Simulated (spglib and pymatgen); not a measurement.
## Nd(NiSn)$_{2}$ in I4/mmm

```cif
data_Nd2Ni4Sn4
_chemical_formula_sum 'Nd2 Ni4 Sn4'
_space_group_name_H-M_alt 'I4/mmm'
_space_group_IT_number 139
_space_group_name_Hall '-I 4 2'
_cell_length_a 4.39031
_cell_length_b 4.39031
_cell_length_c 10.32149
_cell_angle_alpha 90.000
_cell_angle_beta 90.000
_cell_angle_gamma 90.000
loop_
_atom_site_label
_atom_site_type_symbol
_atom_site_symmetry_multiplicity
_atom_site_Wyckoff_symbol
_atom_site_fract_x
_atom_site_fract_y
_atom_site_fract_z
_atom_site_occupancy
Nd1 Nd 2 a 0.00000 0.00000 0.00000 1
Ni1 Ni 4 d 0.00000 0.50000 0.25000 1
Sn1 Sn 4 e 0.00000 0.00000 0.36223 1
```

Problem. How many optical modes are there at Γ, of which symmetry, and which show in IR and Raman spectra?

Solution. Point group 4/mmm, 5 atoms in the primitive cell, 15 modes. Γ = A1g + B1g + 2Eg + 3A2u + 3Eu. Acoustic: A2u + Eu. IR active: 2A2u + 2Eu. Raman active: A1g + B1g + 2Eg. Silent: none. (Labels as in phonopy's character tables, standard setting.)

Structure: Materials Project mp-569860, relaxed with DFT. (spglib and pymatgen; tolerance 0.01 Å.)
